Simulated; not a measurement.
Input and output of a self-consistent single point for PbF₂ (I4mm, 3 atoms in the cell) (unnamed code).

Computed with PBEsol, PAW files made with PBE (plane waves; the unnamed code).

```
PbF2
1.0
    0.00000     2.95515     2.95515
    2.95515     0.00000     2.95515
    2.95515     2.95515     0.00000
Pb F
1 2
Direct
  0.00846   0.00846   0.99154
  0.25000   0.25000   0.25000
  0.75000   0.75000   0.75000
```

Reference input (self-consistent single point, DFT, PBEsol, plane waves, PAW files made with PBE): basis.ecutwfc = 30.9 Ry; kpoints.mp_grid.grid = 7 7 7; hamiltonian.xc = pbesol; hamiltonian.pseudopotentials = {kind: paw} (the program's default PAW files); scf.occupations.method = fermi_dirac; scf.occupations.width = 0.0015 Ry. This run's input differs from it in these lines:

Input for the unnamed code:
```diff
@@ -12,3 +12,3 @@
 kpoints:
-  mp_grid: { grid: [7, 7, 7] }
+  mp_grid: { grid: [11, 11, 11] }
 hamiltonian:
```

The program printed (abridged):

```
SCF iter   1: F=—  HF=-13360.326762 eV  |F-HF|=—  |Δ(HF+E_count)|=         —  Δρ=8.59e-2  dr2=3.01e0  ethr=3.10e-3  ⟨swp⟩=6.5  Hψ=12122  notcnv=0
all-band conjugate gradients solve this SCF's bands
preconditioner: auto → none
SCF iter   2: F=—  HF=-13359.742873 eV  |F-HF|=—  |Δ(HF+E_count)|=   5.84e-1  Δρ=5.69e-2  dr2=1.22e0  ethr=3.10e-3  ⟨swp⟩=3.0  Hψ=6047  notcnv=0
   [... lines left out ...]
SCF iter   5: F=—  HF=-13359.466902 eV  |F-HF|=—  |Δ(HF+E_count)|=   3.76e-3  Δρ=2.72e-4  dr2=2.65e-5  ethr=1.34e-5  ⟨swp⟩=3.0  Hψ=3780  notcnv=0
SCF iter   6: F=—  HF=-13359.466909 eV  |F-HF|=—  |Δ(HF+E_count)|=   7.02e-6  Δρ=7.26e-5  dr2=1.83e-6  ethr=9.46e-8  ⟨swp⟩=2.1  Hψ=3895  notcnv=0
SCF iter   7: F=—  HF=-13359.466910 eV  |F-HF|=—  |Δ(HF+E_count)|=   2.81e-7  Δρ=1.23e-5  dr2=1.18e-7  ethr=6.55e-9  ⟨swp⟩=2.1  Hψ=3857  notcnv=0
SCF iter   8: F=-13359.466910 eV  HF=-13359.466910 eV  |F-HF|=2.25e-9  |Δ(HF+E_count)|=   3.41e-8  Δρ=2.56e-6  dr2=2.92e-9  ethr=3.57e-10  ⟨swp⟩=5.6  Hψ=10406  notcnv=0
SCF 1 converged in 8 iterations: F = -13359.466910 eV  dr2 = 2.92e-9
Free energy (F): -13359.466910 eV
Internal energy: -13359.466910 eV  (E = F + TS)
E sigma→0 (E₀):  -13359.466910 eV
Fermi energy:    7.305250 eV
--- Forces (eV/Å), atoms counted from 1 ---
  atom   1  Pb     0.00000000     0.00000000    -0.06699199
  atom   2  F     -0.00000000     0.00000000     0.03348389
  atom   3  F     -0.00000000    -0.00000000     0.03348389
--- Stress (GPa, compression-positive) ---
       -0.400057       0.000000       0.000000
        0.000000      -0.400057       0.000000
        0.000000       0.000000      -0.376561
  P = ⅓ Tr σ = -0.3922 GPa (-3.922 kbar)
  The stress holds the Pulay correction. Without it, at fixed plane waves, as pw.x and ABINIT print it: P = -0.6884 GPa
```

The run converged in 8 iterations. Against the reference run the free energy is nearly the same (within 1 meV/atom), the pressure stays at -0.39 GPa, the largest force stays at 0.067 eV/Å and the gap on the mesh goes from 4.355 to 4.331 eV.

The starting cell has typed, rounded lattice constants, without a prior relaxation at this level. Its lattice was rescaled by up to half a per cent. One atom was moved a little off its site on purpose. Spin-orbit coupling is off. The unnamed code's pressure includes its estimate of the finite-basis (Pulay) stress.
